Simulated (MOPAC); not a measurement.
Job for MOPAC: PM6 on H4Si2 (SMILES [SiH2]=[SiH2]), a point of a bond scan (R = 4.318 Å).

```
PM6 1SCF PRECISE CHARGE=0 THREADS=1
H4Si2

Si    -1.06324955 1    -0.03368643 1     0.18321606 1
Si     3.18974865 1     0.10105929 1    -0.54964818 1
H     -1.87855913 1     1.17243647 1    -0.07377181 1
H     -1.80226870 1    -1.28606454 1    -0.08306329 1
H      4.00505823 1    -1.10506361 1    -0.29266031 1
H      3.92876780 1     1.35343740 1    -0.28336883 1
```

It printed:

```
*******************************************************************************
 **                                                                           **
 **                              MOPAC v23.2.5                                **
 **                                                                           **
 *******************************************************************************
 ** MOPAC's Digital Object Identifier: https://doi.org/10.5281/zenodo.6511958 **
 **                                                                           **
 ** Please cite the open-source release paper for use of this MOPAC version:  **
 ** J. E. Moussa and J. J. P. Stewart (2026)                                  **
 ** MOPAC: An open-source semiempirical molecular orbital program             **
 ** J. Open Source Softw., 11(119), 8025, https://doi.org/10.21105/joss.08025 **
 *******************************************************************************

                              PM6 CALCULATION RESULTS

 *******************************************************************************
 *  PM6        - The PM6 Hamiltonian to be used
 *
 *
 *
 *                 CHARGE ON SYSTEM = 0
 *
 *
 *
 *  PRECISE    - TIGHTER CRITERIA TO BE USED
 *  1SCF       - DO 1 SCF AND THEN STOP
 *  THREADS=1  - MULTI-THREADING NOT USED
 *  T=         - A TIME OF 172800.0 SECONDS REQUESTED
 *  DUMP=N     - RESTART FILE WRITTEN EVERY 7200.0 SECONDS REQUESTED
 *******************************************************************************
PM6 1SCF PRECISE CHARGE=0 THREADS=1
 H4Si2

   ATOM   CHEMICAL          X               Y               Z
  NUMBER   SYMBOL      (ANGSTROMS)     (ANGSTROMS)     (ANGSTROMS)

     1      Si         -1.06324955  *  -0.03368643  *   0.18321606  *
     2      Si          3.18974865  *   0.10105929  *  -0.54964818  *
     3       H         -1.87855913  *   1.17243647  *  -0.07377181  *
     4       H         -1.80226870  *  -1.28606454  *  -0.08306329  *
     5       H          4.00505823  *  -1.10506361  *  -0.29266031  *
     6       H          3.92876780  *   1.35343740  *  -0.28336883  *



          CARTESIAN COORDINATES

    NO.       ATOM           X           Y           Z

     1        Si         -1.0632     -0.0337      0.1832
     2        Si          3.1897      0.1011     -0.5496
     3         H         -1.8786      1.1724     -0.0738
     4         H         -1.8023     -1.2861     -0.0831
     5         H          4.0051     -1.1051     -0.2927
     6         H          3.9288      1.3534     -0.2834

 General Reference for PM6:
 "Optimization of Parameters for Semiempirical Methods V: Modification of NDDO Approximations
 and Application to 70 Elements", J. J. P. Stewart, J. Mol. Mod., 13, 1173-1213 (2007)
 URL: https://link.springer.com/article/10.1007/s00894-007-0233-4

           Empirical Formula: H4 Si2  =     6 atoms



      MOLECULAR POINT GROUP   :   C2h


      RHF CALCULATION, NO. OF DOUBLY OCCUPIED LEVELS = 6


 -------------------------------------------------------------------------------
 PM6 1SCF PRECISE CHARGE=0 THREADS=1
 H4Si2



     1SCF WAS SPECIFIED, SO BFGS WAS NOT USED
     SCF FIELD WAS ACHIEVED


                              PM6 CALCULATION
                                                       MOPAC v23.2.5 Linux




          FINAL HEAT OF FORMATION =        150.18228 KCAL/MOL =     628.36266 KJ/MOL


          COSMO AREA              =        141.16 SQUARE ANGSTROMS
          COSMO VOLUME            =        131.06 CUBIC ANGSTROMS

          IONIZATION POTENTIAL    =          6.978821 EV
          HOMO LUMO ENERGIES (EV) =         -6.979 -1.819
          NO. OF FILLED LEVELS    =          6
          MOLECULAR WEIGHT        =         60.2026         POINT GROUP:  C2h

          MOLECULAR DIMENSIONS (Angstroms)

            Atom       Atom       Distance
            H     6    H     4     6.31283
            H     5    H     3     4.53062
           Si     1   Si     2     0.57899


          SCF CALCULATIONS        =          1





   ATOM   CHEMICAL          X               Y               Z
  NUMBER   SYMBOL      (ANGSTROMS)     (ANGSTROMS)     (ANGSTROMS)

     1      Si         -1.06324955  *  -0.03368643  *   0.18321606  *
     2      Si          3.18974865  *   0.10105929  *  -0.54964818  *
     3       H         -1.87855913  *   1.17243647  *  -0.07377181  *
     4       H         -1.80226870  *  -1.28606454  *  -0.08306329  *
     5       H          4.00505823  *  -1.10506361  *  -0.29266031  *
     6       H          3.92876780  *   1.35343740  *  -0.28336883  *

                             CARTESIAN COORDINATES

   1   Si       -1.063249550    -0.033686430     0.183216060
   2   Si        3.189748650     0.101059290    -0.549648180
   3    H       -1.878559130     1.172436470    -0.073771810
   4    H       -1.802268700    -1.286064540    -0.083063290
   5    H        4.005058230    -1.105063610    -0.292660310
   6    H        3.928767800     1.353437400    -0.283368830


           Empirical Formula: H4 Si2  =     6 atoms



      MOLECULAR POINT GROUP   :   C2h


                  EIGENVALUES
 -17.56990 -17.50937 -11.92158 -11.86956  -7.57499  -6.97882  -1.81856  -1.71096
   0.89329   0.91586   0.92594   0.99600   2.13207   2.13404   2.15732   2.17846
   2.28926   2.29120   3.98102   3.99025   4.75850   4.76966


              NET ATOMIC CHARGES AND DIPOLE CONTRIBUTIONS

  ATOM NO.   TYPE          CHARGE      No. of ELECS.   s-Pop       p-Pop       d-Pop
    1         Si           0.044851        3.9551     1.72287     1.98238     0.24989
    2         Si           0.044851        3.9551     1.72287     1.98238     0.24989
    3          H          -0.022426        1.0224     1.02243
    4          H          -0.022426        1.0224     1.02243
    5          H          -0.022426        1.0224     1.02243
    6          H          -0.022426        1.0224     1.02243
 DIPOLE           X         Y         Z       TOTAL
 POINT-CHG.    -0.000    -0.000    -0.000     0.000
 HYBRID         0.000     0.000     0.000     0.000
 SUM           -0.000     0.000    -0.000     0.000


          ATOMIC ORBITAL ELECTRON POPULATIONS

     Atom    s        px        py        pz      x^2-y^2     xz        z^2       yz        xy
    1 Si   1.72287   1.05221   0.76068   0.16950   0.04638   0.00583   0.06634   0.01320   0.11814
    2 Si   1.72287   1.05221   0.76068   0.16950   0.04638   0.00583   0.06634   0.01320   0.11814
    3  H   1.02243
    4  H   1.02243
    5  H   1.02243
    6  H   1.02243

 **********************
 *                    *
 * JOB ENDED NORMALLY *
 *                    *
 **********************




 == MOPAC DONE ==
```

The run finished.

Cost: roughly 0.020 core-seconds.
